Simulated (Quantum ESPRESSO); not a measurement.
```
CELL_PARAMETERS angstrom
      5.05375     0.00000     0.00000
     -2.52688     4.37668     0.00000
      0.00000     0.00000     8.74315
ATOMIC_POSITIONS crystal
  Sc 0.00000 0.00000 0.00000
  Tl 0.00000 0.00000 0.50000
  S  0.33333 0.66667 0.21047
  S  0.66667 0.33333 0.78953
  O  0.09440 0.36238 0.15095
  O  0.63762 0.73202 0.15095
  O  0.26798 0.90560 0.15095
  O  0.36238 0.09440 0.84905
  O  0.73202 0.63762 0.84905
  O  0.90560 0.26798 0.84905
  O  0.33333 0.66667 0.37767
  O  0.66667 0.33333 0.62233
```
Geometry: a computed entry of the Materials Project; it was not checked against measured cells. It is ScTl(SO4)2 in P321; whether this form has been observed was not checked. Stability against distortions was not tested. Forces on the atoms reach 0.34 eV/Å at this level. The run has no spin polarisation.

A lattice sum over point charges, one formal value an element (Sc +3, Tl +1, S +6, O -2), with no Sternheimer factor, costs far less than a self-consistent run. Taken along the main axis of each site's self-consistent tensor, it gives:

```
site                          V along that axis, point charges (a.u.)
----------------------------  ---------------------------------------
Sc (atom 1)                                                    -0.034
Tl (atom 2)                                                     0.015
S (atoms 3, 4)                                                 -0.022
O1 (atoms 5, 6, 7, 8, 9, 10)                                    0.513
O2 (atoms 11, 12)                                               0.508
```

How do the values of the PAW reconstruction of the field gradient on a scalar-relativistic PBE ground state (a modified build of Quantum ESPRESSO, JTH datasets) compare?


```json
[
 {"site": "Sc", "Vzz, PAW (a.u.)": "-0.236", "PAW over point charges": "7.0"},
 {"site": "Tl", "Vzz, PAW (a.u.)": "0.317", "PAW over point charges": "21"},
 {"site": "S", "Vzz, PAW (a.u.)": "-0.315", "PAW over point charges": "14"},
 {"site": "O1", "Vzz, PAW (a.u.)": "1.454", "PAW over point charges": "2.8"},
 {"site": "O2", "Vzz, PAW (a.u.)": "1.324", "PAW over point charges": "2.6"}
]
```
  Cores are frozen. Against all-electron runs on small test molecules, this scheme's |Vzz| missed by −11 % on Sc, −3 % on S, −2 to +6 % on O. Tl had no test against all-electron runs. Spin–orbit coupling is left out, a limit on Tl.
